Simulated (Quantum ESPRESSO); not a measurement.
## Electric field gradients in Cs$_{2}$KLaF$_{6}$

```yaml
crystal:
  lattice:
    - [0.00000, 4.93377, 4.93377]
    - [4.93377, 0.00000, 4.93377]
    - [4.93377, 4.93377, 0.00000]
  atoms:
    - { symbol: K, position: [0.50000, 0.50000, 0.50000] }
    - { symbol: Cs, position: [0.25000, 0.25000, 0.25000] }
    - { symbol: Cs, position: [0.75000, 0.75000, 0.75000] }
    - { symbol: La, position: [0.00000, 0.00000, 0.00000] }
    - { symbol: F, position: [0.76381, 0.23619, 0.23619] }
    - { symbol: F, position: [0.23619, 0.76381, 0.76381] }
    - { symbol: F, position: [0.23619, 0.76381, 0.23619] }
    - { symbol: F, position: [0.76381, 0.23619, 0.76381] }
    - { symbol: F, position: [0.23619, 0.23619, 0.76381] }
    - { symbol: F, position: [0.76381, 0.76381, 0.23619] }
```
The cell comes from the Materials Project (a computed structure). It is Cs2KLaF6 in Fm-3m; whether this form has been observed was not checked. Stability against distortions was not tested. The run has no spin polarisation.

Computed: field gradients by a PBE PAW density (pw.x of a modified build of Quantum ESPRESSO, JTH datasets) with the all-electron reconstruction of Petrilli and co-workers, 30 Ha, k-mesh 4×4×4 through Γ.

```json
[
 {"site": "K (atom 1)", "site symmetry": "m-3m", "Vzz (a.u.)": "0", "η_Q": "–", "∣C_Q∣ (MHz)": "0 (³⁹K)"},
 {"site": "Cs (atoms 2, 3)", "site symmetry": "-43m", "Vzz (a.u.)": "0", "η_Q": "–", "∣C_Q∣ (MHz)": "0 (¹³³Cs)"},
 {"site": "La (atom 4)", "site symmetry": "m-3m", "Vzz (a.u.)": "0", "η_Q": "–", "∣C_Q∣ (MHz)": "0 (¹³⁹La)"},
 {"site": "F (atoms 5, 6, 7, 8, 9, 10)", "site symmetry": "4mm", "Vzz (a.u.)": "-0.057", "η_Q": "0.00", "∣C_Q∣ (MHz)": "–"}
]
```

Quadrupole moments taken as inputs (sizes, barn, from the tables of PySCF and pymatgen): ³⁹K 0.0585, ¹³³Cs 0.00343, ¹³⁹La 0.2.

Principal values are ordered |Vxx| ≤ |Vyy| ≤ |Vzz|, η = (Vxx − Vyy)/Vzz, and C_Q = eQVzz/h is given by its size. Cores are frozen. Against all-electron runs on small test molecules, this scheme's |Vzz| missed by −6 to +4 % (−29 % in KF) on F. Static lattice: thermal averaging is not included.
